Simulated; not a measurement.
C (graphene), cut as armchair ribbon, 0.37 nm wide, H-ended edges; geometry relaxed with PBE. The relaxation kept the symmetry of its start, so a lower minimum of less symmetry isn't excluded. With PBE the gap on the k-mesh of the run is 2.46 eV. k-points: Γ-centred 1×1×6 mesh; occupations: Fermi-Dirac, 0.020 eV; spin polarisation not allowed. Spin-orbit coupling is left out.

Q: What gap does HSE06 give on the same geometry and mesh?

A: 3.11 eV, wider by 0.66 eV.
